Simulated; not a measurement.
## Quick settings and what they miss: Ag2O3 (P1, 10 atoms in the cell)

Self-consistent single point.

```yaml
crystal:
  lattice:
    - [5.10661, 0.00000, 0.00000]
    - [0.00000, 5.10661, 0.00000]
    - [0.00000, 0.00000, 5.10661]
  atoms:
    - { symbol: Ag, position: [0.73591, 0.24962, 0.24834] }
    - { symbol: Ag, position: [0.25466, 0.24240, 0.76170] }
    - { symbol: Ag, position: [0.23797, 0.78050, 0.26560] }
    - { symbol: Ag, position: [0.75825, 0.74955, 0.74840] }
    - { symbol: O, position: [0.49767, 0.51168, 0.98859] }
    - { symbol: O, position: [0.00263, 0.98640, 0.49976] }
    - { symbol: O, position: [0.01388, 0.49616, 0.49502] }
    - { symbol: O, position: [0.50502, 0.99719, 0.98729] }
    - { symbol: O, position: [0.49469, 0.98527, 0.50013] }
    - { symbol: O, position: [0.99932, 0.50123, 0.00515] }
```

Level of theory: LDA (PW92), PAW files made with PBE (plane waves).

Base settings: basis.ecutwfc = 420 eV; kpoints.mp_grid.grid = 5 5 5; kpoints.mp_grid.shift = 0.5 0.5 0.5; hamiltonian.xc = lda; hamiltonian.pseudopotentials = {kind: paw} (the program's default PAW files); scf.occupations.method = fermi_dirac; scf.occupations.width = 0.1 eV.

Tight run (finer mesh or higher cutoff; not a proven limit): basis.ecutwfc: 420 eV → 590 eV; kpoints.mp_grid.grid: 5 5 5 → 7 7 7; scf.convergence.dr2_threshold: default (1e-07 eV) → 1e-09 eV. It gave Fermi level (on the code's own zero) 9.36 eV; pressure -11.97 GPa; largest force (vector length) 2.604 eV/Å.

Quick runs, as changes from the base:
- A: the base itself
- B: basis.ecutwfc: 420 eV → 295 eV; kpoints.mp_grid.grid: 5 5 5 → 4 4 4; scf.occupations.width: 0.1 eV → 0.5 eV
- C: basis.ecutwfc: 420 eV → 250 eV; kpoints.mp_grid.grid: 5 5 5 → 3 3 3
- D: basis.ecutwfc: 420 eV → 250 eV; kpoints.mp_grid.grid: 5 5 5 → 6 6 6; scf.occupations.width: 0.1 eV → 0.5 eV; scf.convergence.dr2_threshold: default (1e-07 eV) → 0.001 eV
- E: basis.ecutwfc: 420 eV → 335 eV; kpoints.mp_grid.grid: 5 5 5 → 2 2 2
- F: basis.ecutwfc: 420 eV → 210 eV; kpoints.mp_grid.grid: 5 5 5 → 2 2 2; scf.occupations.width: 0.1 eV → 0.5 eV; scf.convergence.dr2_threshold: default (1e-07 eV) → 0.001 eV

Energies are extrapolated to zero smearing width, which holds to low order in the width alone.

Dashes: time of B, C, E, F, under 30 s.

The count of work is k-points × plane waves × bands × iterations; it is no time. Core times come from one kind of shared machine and are given to one figure; runs under 30 s give none.

Pressures in the table are the program's without its Pulay estimate, at a fixed set of plane waves; the tight run's value above holds the estimate.

The starting cell comes from a database of computed structures (which also holds hypothetical and non-ambient phases and stackings), without a prior relaxation at this level. Its atoms were displaced at random from the sites of space group no. 224. In the base run, with a pressure of about -12 GPa the cell is away from its equilibrium volume at this level. In the base run, forces exceed 1 eV/Å. The run gives no clean gap (levels at the Fermi energy touch, overlap or are partly filled at this smearing), which alone does not show that the compound is a metal.

| run | energy less tight (meV/atom) | pressure less tight (GPa) | largest miss in a force vector (eV/Å) | count of work / tight | core time / tight (rough) |
|---|---|---|---|---|---|
| A | 3.3 | -0.50 | 0.007 | 0.17 | 0.2 |
| B | 292.3 | -22.48 | 0.200 | 0.054 | – |
| C | 1403.6 | -91.61 | 0.255 | 0.020 | – |
| D | 1366.6 | -87.73 | 0.287 | 0.089 | 0.2 |
| E | 100.4 | -7.65 | 0.094 | 0.0090 | – |
| F | 4685.6 | -245.75 | 0.865 | 0.0030 | – |

Among the runs at the tight run's level, the energy misses run from 3.3 to 4685.6 meV/atom.

Keys are those of the program.
